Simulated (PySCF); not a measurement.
Gas-phase reaction: SiHCl₂ + SiH → 2 HCl + 2 Si

Computed with PySCF (xtb for GFN2) and rigid-rotor harmonic-oscillator thermochemistry at 1 bar. † marks an energy on the PBE0/def2-TZVP geometry and frequencies; other levels use their own. CCSD(T) freezes the core. Open shells (unrestricted): SiHCl₂ (multiplicity 2), SiH (multiplicity 2, electronic degeneracy 4), Si (multiplicity 3, electronic degeneracy 9); the rest are closed-shell singlets. GFN2 has no spin-polarisation term. Spin-orbit splitting is ignored; it lowers the true energy and changes the entropy of SiH, Si. SiHCl₂: computed as isolated molecules; such fragments, hydroxides, amides, oligomers or adducts are transient or little studied in the gas. CCSD(T) isn't extrapolated to the basis-set limit; its ΔH°(298 K) is 427.1 kJ in def2-SVP and 468.9 kJ in def2-TZVPP. The harmonic model lacks anharmonicity and excited electronic states, which grow with temperature; levels with a mode under 35 cm⁻¹ are left out. Warning, large T1 diagnostic: SiH (CCSD(T)/def2-TZVPP†).

ΔH° and ΔS° at 298 K: CCSD(T)/def2-SVP† 427 kJ, 216 J/K; CCSD(T)/def2-TZVPP† 469 kJ, 216 J/K; GFN2-xTB 625 kJ, 212 J/K.

**Question.** With the heat capacities included, give log10 K (1 bar) at 600, 800, 1000, 1800, 2000 K from CCSD(T)/def2-SVP†, CCSD(T)/def2-TZVPP†, GFN2-xTB.

**Answer.** 
```json
[
 {"T (K)": "600", "CCSD(T)/def2-SVP†": "-25.8", "CCSD(T)/def2-TZVPP†": "-29.5", "GFN2-xTB": "-43.3"},
 {"T (K)": "800", "CCSD(T)/def2-SVP†": "-16.5", "CCSD(T)/def2-TZVPP†": "-19.2", "GFN2-xTB": "-29.7"},
 {"T (K)": "1000", "CCSD(T)/def2-SVP†": "-10.9", "CCSD(T)/def2-TZVPP†": "-13.1", "GFN2-xTB": "-21.5"},
 {"T (K)": "1800", "CCSD(T)/def2-SVP†": "-1.1", "CCSD(T)/def2-TZVPP†": "-2.3", "GFN2-xTB": "-7.1"},
 {"T (K)": "2000", "CCSD(T)/def2-SVP†": "0.2", "CCSD(T)/def2-TZVPP†": "-0.9", "GFN2-xTB": "-5.3"}
]
```
